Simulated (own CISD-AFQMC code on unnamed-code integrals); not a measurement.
Isomers of C2H5B. Isolated molecules, 0 K electronic values unless said otherwise. One relaxed conformer stands for each flexible species; it need not be the lowest. Strings in code marks are SMILES.

Quantity: electronic energy of isomers of C2H5B relative to `BC=C`, in eV. AFQMC values (own CISD-AFQMC code on the program integrals) carry a statistical error of up to ±0.015 eV (one standard error) and the bias of the phaseless constraint.

A: `[H]/B=C/C`
B: `B1CC1`
C: `C=BC`

Q: Put the candidates in order of electronic energy of isomers of C2H5B relative to `BC=C`, lowest first, for frozen-core phaseless AFQMC with a CISD trial state/cc-pVDZ // B3LYP-D3(BJ)/def2-TZVP (own CISD-AFQMC code on the program integrals).

A: C (0.213 eV), B (0.69 eV), A (0.82 eV)
